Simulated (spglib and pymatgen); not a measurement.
```
CELL_PARAMETERS angstrom
     -4.33850     4.33850     6.08099
      4.33850    -4.33850     6.08099
      4.33850     4.33850    -6.08099
ATOMIC_POSITIONS crystal
  La 0.25000 0.25000 0.00000
  La 0.75000 0.75000 0.00000
  La 0.83424 0.33424 0.16848
  La 0.16576 0.66576 0.83152
  La 0.33424 0.16576 0.50000
  La 0.66576 0.83424 0.50000
  In 0.45747 0.95747 0.78494
  In 0.54253 0.04253 0.21506
  In 0.95747 0.17253 0.50000
  In 0.04253 0.82747 0.50000
  In 0.17253 0.67253 0.21506
  In 0.82747 0.32747 0.78494
  In 0.67253 0.45747 0.50000
  In 0.32747 0.54253 0.50000
  Ge 0.50000 0.50000 0.00000
  Ge 0.00000 0.00000 0.00000
```

Question: Compute the reciprocal basis b1, b2, b3 (a_i·b_j = 2π δ_ij).

Answer: rows in 1/Å:
```
0.0000  0.7241  0.5166
0.7241  0.0000  0.5166
0.7241  0.7241  0.0000
```

Zone volume 0.5418 Å⁻³.

Question: How many irreducible k-points remain of a Γ-centred 7×7×7 mesh, with time reversal?

Answer: 40 of 343.

Coordinates from mp-1189294 of the Materials Project (computed, not measured). Worked out with spglib and pymatgen to 0.01 Å.
